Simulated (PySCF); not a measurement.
Gas-phase reaction: H2Se + 4 HF → SeF4 + 6 H

Computed with PySCF and rigid-rotor harmonic-oscillator thermochemistry at 1 bar. † marks an energy on the PBE0/def2-TZVP geometry and frequencies; other levels use their own. CCSD(T) freezes the core. 6-31G* has spherical d functions here. Open shells (unrestricted): H (multiplicity 2); the rest are closed-shell singlets. Se: all electrons, no relativistic terms. CCSD(T) isn't extrapolated to the basis-set limit; its ΔH°(298 K) is 1578.2 kJ in def2-SVP and 1598.5 kJ in def2-TZVPP. The harmonic model lacks anharmonicity and excited electronic states, which grow with temperature; levels with a mode under 35 cm⁻¹ are left out.

```csv
level,"ΔE electronic, kJ","ΔH°(298 K), kJ","ΔS°(298 K), J/K","ΔG°(800 K), kJ"
BLYP/def2-TZVP†,1589,1489,87,1401
CCSD(T)/def2-SVP†,1679,1578,87,1490
HF/6-31G*,1370,1265,82,1181
HF/def2-TZVP†,1442,1342,87,1254
PBE0/def2-QZVP†,1611,1511,87,1423
PBE0/def2-SVP†,1581,1481,87,1393
ωB97M-V/def2-TZVP†,1624,1524,87,1436
```
ΔH° is lowest at HF/6-31G* and highest at CCSD(T)/def2-SVP†. No reference value is set beside these.
